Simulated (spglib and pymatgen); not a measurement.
This cell was written in a non-standard basis with a shifted origin.

```
CELL_PARAMETERS angstrom
     -8.06005     0.00000     0.00000
     -8.06005    -8.06005     0.00000
      8.06005    -8.06005     5.93621
ATOMIC_POSITIONS crystal
  F  0.56673 0.41012 0.34787
  F  0.33929 0.35932 0.12017
  F  0.56673 0.08108 0.34787
  F  0.11133 0.85932 0.12017
  F  0.23769 0.91012 0.34787
  F  0.88337 0.58728 0.12017
  F  0.02213 0.63188 0.57557
  F  0.06673 0.74560 0.84787
  F  0.89577 0.58108 0.34787
  F  0.02213 0.40392 0.57557
  F  0.25009 0.90392 0.57557
  F  0.79417 0.13188 0.57557
  F  0.06673 0.24560 0.84787
  F  0.11133 0.08728 0.12017
  Rb 0.56673 0.55639 0.84787
  Rb 0.94515 0.05639 0.84787
  Rb 0.06673 0.74560 0.34787
  Rb 0.18831 0.43481 0.84787
  Rb 0.56673 0.93481 0.84787
  Rb 0.06673 0.24560 0.34787
  Ti 0.56673 0.74560 0.34787
  Ti 0.56673 0.24560 0.34787
```

Reduce this cell to its standard setting and name the space group.

Tetragonal, point group 4/mmm, Pearson symbol tP22; the primitive cell holds 22 atoms. Sites, in one of the equivalent choices of origin:

Space group P4/mbm (No. 127); a = b = 8.0601 Å, c = 5.9362 Å, α = β = γ = 90.00°

| atom | site | symmetry | x | y | z |
|---|---|---|---|---|---|
| Rb | 4h | m.2m | 0.3108 | 0.1892 | 0.5000 |
| Rb | 2a | 4/m.. | 0.0000 | 0.0000 | 0.0000 |
| Ti | 2d | m.mm | 0.0000 | 0.5000 | 0.0000 |
| F | 8k | ..m | 0.1140 | 0.3860 | 0.2277 |
| F | 2b | 4/m.. | 0.5000 | 0.5000 | 0.5000 |
| F | 4g | m.2m | 0.3355 | 0.1645 | 0.0000 |

Structure: Materials Project mp-12245, relaxed with DFT. By spglib and pymatgen, symprec 0.01 Å.
